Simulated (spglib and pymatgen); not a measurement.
Space group Fm-3m (No. 225); a = 8.290 Å, b = 8.290 Å, c = 8.290 Å, α = 90.00°, β = 90.00°, γ = 90.00°

```tsv
atom	site	symmetry	x	y	z
K	8c	-43m	0.2500	0.2500	0.2500
Li	4b	m-3m	0.5000	0.5000	0.5000
Sc	4a	m-3m	0.0000	0.0000	0.0000
F	24e	4m.m	0.0000	0.0000	0.2456
```

Task: Generate every atomic position in the conventional cell.

Result: 40 atoms, in fractional coordinates:

```
atom       x       y       z
----  ------  ------  ------
K     0.2500  0.2500  0.2500
K     0.2500  0.2500  0.7500
K     0.2500  0.7500  0.2500
K     0.2500  0.7500  0.7500
K     0.7500  0.2500  0.2500
K     0.7500  0.2500  0.7500
K     0.7500  0.7500  0.2500
K     0.7500  0.7500  0.7500
Li    0.0000  0.0000  0.5000
Li    0.0000  0.5000  0.0000
Li    0.5000  0.0000  0.0000
Li    0.5000  0.5000  0.5000
Sc    0.0000  0.0000  0.0000
Sc    0.0000  0.5000  0.5000
Sc    0.5000  0.0000  0.5000
Sc    0.5000  0.5000  0.0000
F     0.0000  0.0000  0.2456
F     0.0000  0.0000  0.7544
F     0.0000  0.2456  0.0000
F     0.0000  0.2544  0.5000
F     0.0000  0.5000  0.2544
F     0.0000  0.5000  0.7456
F     0.0000  0.7456  0.5000
F     0.0000  0.7544  0.0000
F     0.2456  0.0000  0.0000
F     0.2456  0.5000  0.5000
F     0.2544  0.0000  0.5000
F     0.2544  0.5000  0.0000
F     0.5000  0.0000  0.2544
F     0.5000  0.0000  0.7456
F     0.5000  0.2456  0.5000
F     0.5000  0.2544  0.0000
F     0.5000  0.5000  0.2456
F     0.5000  0.5000  0.7544
F     0.5000  0.7456  0.0000
F     0.5000  0.7544  0.5000
F     0.7456  0.0000  0.5000
F     0.7456  0.5000  0.0000
F     0.7544  0.0000  0.0000
F     0.7544  0.5000  0.5000
```

Coordinates from mp-1111110 of the Materials Project (computed, not measured). Analysis: spglib and pymatgen, 0.01 Å.
